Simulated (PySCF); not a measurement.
Gas-phase reaction: 3 CS2 + 2 C3H6 (propylene) = S6 + 3 C3H4 (allene)

Method: PySCF energies (xtb for GFN2) plus ideal-gas RRHO corrections (1 bar). † marks an energy on the PBE0/def2-TZVP geometry and frequencies; other levels use their own. MP2 and CCSD(T) freeze the core. 6-31G* has spherical d functions here. All species are closed-shell singlets. B3LYP is the form with VWN-RPA correlation. MP2 isn't extrapolated to the basis-set limit; its ΔH°(298 K) is 567.9 kJ in def2-SVP and 408.3 kJ in def2-TZVPP. CCSD(T) isn't extrapolated to the basis-set limit. The harmonic model lacks anharmonicity and excited electronic states, which grow with temperature; levels with a mode under 35 cm⁻¹ are left out. Internal rotation in C3H6 (propylene) is treated as a harmonic vibration of one conformer, which makes the entropy rough. Warning, large T1 diagnostic: CS2 (CCSD(T)/def2-SVP†).

```csv
level,"ΔE electronic, kJ","ΔH°(298 K), kJ","ΔS°(298 K), J/K","ΔG°(1200 K), kJ"
B3LYP/6-31G*,427,414,-156,584
BLYP/def2-TZVP†,355,341,-160,517
CCSD(T)/def2-SVP†,501,488,-160,663
GFN2-xTB,34,17,-158,188
HF/6-31G*,436,426,-168,612
HF/def2-TZVP†,317,303,-160,479
MP2/def2-SVP†,581,568,-160,744
PBE/def2-TZVP†,297,284,-160,459
LDA/def2-TZVP†,228,215,-160,390
ωB97M-V/def2-TZVP†,267,254,-160,429
```
ΔH° is lowest at GFN2-xTB and highest at MP2/def2-SVP†. No reference value is set beside these.
